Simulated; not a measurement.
Run on a (001) slab of KBr (cut from a parent of space group no. 225; 8 atoms in the cell): self-consistent single point.

Level of theory: PBE (plane waves, PAW).

The change in words: vacuum of 8 angstrom (first run: 14 Å); efield.axis: default → 3; efield.dipole_correction: default → true. Reference geometry:
```xyz
8
Lattice="4.6436 0.0000 0.0000 -4.6436 4.6436 0.0000 0.0000 0.0000 23.8505" Properties=species:S:1:pos:R:3 pbc="T T T"
Br    -2.3218     2.3218    10.2835
Br     0.0000     0.0000     7.0000
Br    -2.3218     2.3218    16.8505
Br     0.0000     0.0000    13.5670
K      0.0000     0.0000    10.2835
K     -2.3218     2.3218     7.0000
K      0.0000     0.0000    16.8505
K     -2.3218     2.3218    13.5670
```

Reference input (self-consistent single point, DFT, PBE, plane waves, default PAW files): basis.ecutwfc = 420 eV; kpoints.mp_grid.grid = 5 5 1; hamiltonian.xc = pbe; hamiltonian.pseudopotentials = {kind: paw} (the program's default PAW files); scf.occupations.method = fermi_dirac; scf.occupations.width = 0.01 eV. This run's input differs from it in these lines:

Input for the program:
```diff
@@ -4,12 +4,12 @@
     - [-4.64357000, 4.64357000, 0.00000000]
-    - [0.00000000, 0.00000000, 23.85048800]
+    - [0.00000000, 0.00000000, 17.85049000]
   atoms:
-    - { symbol: Br, position: [0.00000000, 0.50000000, 0.43116500] }
-    - { symbol: Br, position: [0.00000000, 0.00000000, 0.29349500] }
-    - { symbol: Br, position: [0.00000000, 0.50000000, 0.70650500] }
-    - { symbol: Br, position: [0.00000000, 0.00000000, 0.56883500] }
-    - { symbol: K, position: [0.00000000, 0.00000000, 0.43116500] }
-    - { symbol: K, position: [0.00000000, 0.50000000, 0.29349500] }
-    - { symbol: K, position: [0.00000000, 0.00000000, 0.70650500] }
-    - { symbol: K, position: [0.00000000, 0.50000000, 0.56883500] }
+    - { symbol: Br, position: [1.00000000, 0.50000000, 0.40802800] }
+    - { symbol: Br, position: [0.00000000, 0.00000000, 0.22408300] }
+    - { symbol: Br, position: [1.00000000, 0.50000000, 0.77591700] }
+    - { symbol: Br, position: [0.00000000, 0.00000000, 0.59197200] }
+    - { symbol: K, position: [0.00000000, 0.00000000, 0.40802800] }
+    - { symbol: K, position: [1.00000000, 0.50000000, 0.22408300] }
+    - { symbol: K, position: [0.00000000, 0.00000000, 0.77591700] }
+    - { symbol: K, position: [1.00000000, 0.50000000, 0.59197200] }
 basis:
@@ -21,2 +21,5 @@
   pseudopotentials: { kind: paw }
+efield:
+  axis: 3
+  dipole_correction: true
 scf:
@@ -26,3 +29,2 @@
   eigenvalues: true
-  stress: true
```

The program printed (abridged):

```
SCF iter   1: F=—  HF=-17297.709120 eV  |F-HF|=—  |Δ(HF+E_count)|=         —  Δρ=3.67e-4  dr2=1.22e-3  ethr=1.77e-3  p=0.000 e·Å  D=4.06e-14 V/Å  ΔV_dip=-0.00 eV  dr2_dipole=7.60e-10  V_vac-E_F(+/−)=3.66/3.66 eV  ⟨swp⟩=10.2  Hψ=1253  notcnv=0
all-band conjugate gradients solve this SCF's bands
efield: sawtooth ramp at fractional position 0.9500 (placed from the atoms, in the widest stretch of the axis that holds none …
   [... lines left out ...]
WARN: efield: at this solve's end the planar-averaged density reaches 2.50e-3 e/Å³ inside the ramp window [0.8940, 0.1060] (bound 1e-5 e/Å³) …
SCF 1 converged in 6 iterations: F = -17297.709923 eV  dr2 = 6.43e-9
Free energy (F): -17297.709923 eV
Internal energy: -17297.709923 eV  (E = F + TS)
E sigma→0 (E₀):  -17297.709923 eV
Fermi energy:    1.485358 eV
Dipole field:    D = 0.000001 V/Å  (p = 0.000001 e·Å, saw-weighted, corrected)
Work function:   Φ+ = withheld (plateau slope 2.1e-1 eV/Å)   Φ− = withheld (plateau slope 2.1e-1 eV/Å)
Levels:          The Fermi level and band energies are counted from a zero that moves with the ramp; work functions are not
Vacuum region:   at the solve's end the planar-averaged density reaches 2.50e-3 e/Å³ inside the ramp window [0.8940, 0.1060] (bound 1e-5 e/Å³)
--- Forces (eV/Å), atoms counted from 1 ---
  atom   1  Br    -0.00000000     0.00000000    -0.02160372
  atom   2  Br    -0.00000000    -0.00000000    -0.11970575
  atom   3  Br     0.00000000    -0.00000000     0.11970665
  atom   4  Br     0.00000000    -0.00000000     0.02160003
  atom   5  K     -0.00000000     0.00000000    -0.01184447
  atom   6  K      0.00000000    -0.00000000     0.01638819
  atom   7  K     -0.00000000    -0.00000000    -0.01638777
  atom   8  K      0.00000000     0.00000000     0.01184604
```

The run converged in 6 iterations. Against the reference run the free energy is nearly the same (within 1 meV/atom), the largest force moves little (0.119 to 0.120 eV/Å) and the gap on the mesh goes from 4.412 to 4.275 eV. The full log also holds: “iter 5 did not close the SCF: its close was put off for the readings that it lacked (scf_convergence_deferred on its scf_iter line)”.

The starting cell has typed, rounded lattice constants, without a prior relaxation at this level. The slab is cut from that crystal, and its faces are unrelaxed. Its lattice was rescaled by up to half a per cent. Spin polarisation is off, though cut faces can carry moments; a gap of a slab can lie between surface states.
